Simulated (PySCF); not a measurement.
C₃H₁₀N₂Si, SMILES NC/C=N/C[SiH3].

Coordinates come from a B3LYP-D3(BJ)/def2-SVP optimisation. The structure was generated by enumeration; whether it is a known compound was not checked. One conformer was computed; it need not be the lowest.

Calculation: SMD-B3LYP/def2-SVP (PySCF).

Solvation free energies are E(SMD) − E(gas) at the gas-phase geometry, for 1 M in both phases. In vacuum the dipole moment is 1.17 D.

Computed solvation free energies in water, ethylethanoate, dimethylsulfoxide:
```tsv
solvent	ΔG(solv) (kcal/mol)	its non-electrostatic (CDS) part	dipole (D)
water	-4.5	2.0	1.53
ethylethanoate	-4.6	0.3	1.44
dimethylsulfoxide	-4.1	2.3	1.52
```
